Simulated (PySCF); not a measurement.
Gas-phase reaction: 3 AlH₃ + 2 C₃H₈ ⇌ 3 AlH(CH₃)₂ + 4 H

Energies from PySCF, thermal terms from the rigid-rotor harmonic-oscillator model, ideal gas at 1 bar. † marks an energy on the PBE0/def2-TZVP geometry and frequencies. CCSD(T) freezes the core. Open shells (unrestricted): H (multiplicity 2); the rest are closed-shell singlets. Methyl groups turn as free rotors in AlH(CH₃)₂. AlH₃, AlH(CH₃)₂: computed as isolated molecules; such fragments, hydroxides, amides, oligomers or adducts are transient or little studied in the gas. CCSD(T) isn't extrapolated to the basis-set limit; its ΔH°(298 K) is 736.9 kJ in def2-SVP and 706.0 kJ in def2-TZVPP. The harmonic model lacks anharmonicity and excited electronic states, which grow with temperature; levels with a mode under 35 cm⁻¹ are left out. Internal rotation in C₃H₈ is treated as a harmonic vibration of one conformer, which makes the entropy rough.

ΔH° and ΔS° at 298 K: BLYP/def2-TZVP† 704 kJ, 233 J/K; CCSD(T)/def2-SVP† 737 kJ, 233 J/K; PBE0/def2-QZVP† 661 kJ, 233 J/K.

Task: With the heat capacities included, give log10 K (1 bar) at 600, 800, 1000, 1200, 1400 K from BLYP/def2-TZVP†, CCSD(T)/def2-SVP†, PBE0/def2-QZVP†.

Result: 
```json
[
 {"T (K)": "600", "BLYP/def2-TZVP†": "-48.4", "CCSD(T)/def2-SVP†": "-51.3", "PBE0/def2-QZVP†": "-44.7"},
 {"T (K)": "800", "BLYP/def2-TZVP†": "-32.6", "CCSD(T)/def2-SVP†": "-34.7", "PBE0/def2-QZVP†": "-29.8"},
 {"T (K)": "1000", "BLYP/def2-TZVP†": "-23.0", "CCSD(T)/def2-SVP†": "-24.7", "PBE0/def2-QZVP†": "-20.8"},
 {"T (K)": "1200", "BLYP/def2-TZVP†": "-16.6", "CCSD(T)/def2-SVP†": "-18.0", "PBE0/def2-QZVP†": "-14.7"},
 {"T (K)": "1400", "BLYP/def2-TZVP†": "-12.0", "CCSD(T)/def2-SVP†": "-13.2", "PBE0/def2-QZVP†": "-10.4"}
]
```
